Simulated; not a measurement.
# Functionals side by side, with their cost (level): NaLaYSbO6 (P1, 10 atoms in the cell)

Cell: a = 5.8895 Å, b = 5.8895 Å, c = 5.8895 Å, α = 60.00°, β = 60.00°, γ = 60.00°.

Program: an electronic-structure code, default PAW files made with PBE; each row names its functional.

Base settings: basis.ecutwfc = 420 eV; kpoints.mp_grid.grid = 3 3 3; hamiltonian.xc = pbe0; hamiltonian.pseudopotentials = {kind: paw} (the program's default PAW files); scf.occupations.method = fixed.

Differences are taken from PBE0, a reference of convenience: it is no measurement, and no ranking of the functionals follows.

Core times come from one kind of shared machine and are given to one figure; runs under 30 s give none.

The starting cell comes from a database of computed structures (which also holds hypothetical and non-ambient phases and stackings), without a prior relaxation at this level. Its atoms were displaced at random from the sites of space group no. 216. Spin-orbit coupling is off. In the base run, with a pressure of about -5 GPa the cell is away from its equilibrium volume at this level. In the base run, forces exceed 1 eV/Å. The program's pressure includes its estimate of the finite-basis (Pulay) stress.

```csv
level,gap on the mesh less reference (eV),pressure less reference (GPa),largest difference in the force on any atom (eV/Å),core time / reference (rough)
PBEsol,-3.244,0.60,0.477,–
HSE06,-0.748,0.04,0.008,0.9
PBE0,0.000,0.00,0.000,1
```

PBEsol ran in under 30 s, against roughly 400 s for PBE0.

Keys are those of the program.
